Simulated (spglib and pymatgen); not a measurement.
## Dy2Al6Si4Au: one structure

An unreduced description of a crystal follows.

```yaml
crystal:
  lattice:
    - [-1.25865, -3.98984, 16.96253]
    - [-12.89143, -8.45825, 29.91059]
    - [-7.72478, -5.60928, 14.01373]
  atoms:
    - { symbol: Al, position: [0.29623, 0.69715, 0.11836] }
    - { symbol: Al, position: [0.66536, 0.69715, 0.85662] }
    - { symbol: Al, position: [0.03166, 0.69715, 0.58922] }
    - { symbol: Al, position: [0.53399, 0.69715, 0.59388] }
    - { symbol: Al, position: [0.40079, 0.69715, 0.32748] }
    - { symbol: Al, position: [0.16302, 0.69715, 0.85195] }
    - { symbol: Au, position: [0.34851, 0.69715, 0.22292] }
    - { symbol: Dy, position: [0.78304, 0.69715, 0.09198] }
    - { symbol: Dy, position: [0.91397, 0.69715, 0.35385] }
    - { symbol: Si, position: [0.08283, 0.69715, 0.69157] }
    - { symbol: Si, position: [0.48363, 0.69715, 0.49316] }
    - { symbol: Si, position: [0.61418, 0.69715, 0.75426] }
    - { symbol: Si, position: [0.21338, 0.69715, 0.95267] }
```

Task: Reduce this cell to its standard setting and name the space group.

Result: Trigonal, point group -3m, Pearson symbol hR13; the primitive cell holds 13 atoms. Sites, in one of the equivalent choices of origin:

Space group R-3m, hexagonal axes (No. 166); a = 4.208 Å, b = 4.208 Å, c = 50.344 Å, α = 90.00°, β = 90.00°, γ = 120.00°

```csv
atom,site,symmetry,x,y,z
Dy,6c,3m,0.0000,0.0000,0.4345
Al,6c,3m,0.0000,0.0000,0.1855
Al,6c,3m,0.0000,0.0000,0.0523
Al,6c,3m,0.0000,0.0000,0.3169
Si,6c,3m,0.0000,0.0000,0.2657
Si,6c,3m,0.0000,0.0000,0.1351
Au,3a,-3m,0.0000,0.0000,0.0000
```

Coordinates from mp-11631 of the Materials Project (computed, not measured). Worked out with spglib and pymatgen to 0.01 Å.
